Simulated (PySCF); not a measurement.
Homolysis of single bonds, series Si Br-NH2. Gas-phase values, no solvent. One relaxed conformer stands for each flexible species; it need not be the lowest. Strings in code marks are SMILES.

The highest occupied spin orbital from two functionals at the same geometries (B3LYP-D3(BJ)/def2-TZVP), both in PySCF: PBE-D3(BJ)/def2-TZVP and B3LYP-D3(BJ)/def2-TZVP. B3LYP has the VWN-RPA correlation part, as in Gaussian. 

```csv
species,PBE-D3(BJ)/def2-TZVP (eV),B3LYP-D3(BJ)/def2-TZVP (eV)
radical fragment (`Br[Si](Br)Br`),-5.83,-6.70
radical fragment (`[Br]`),-7.43,-8.51
radical fragment (`[NH2]`),-7.05,-8.43
radical fragment (`[Si](N)(N)Br`),-4.51,-5.43
```

Over these rows, drawn at random from the members with no instability flagged (it was tested for open shells, ions and some series alone), PBE minus B3LYP-D3(BJ): mean +1.06 eV, from +0.87 eV to +1.38 eV.
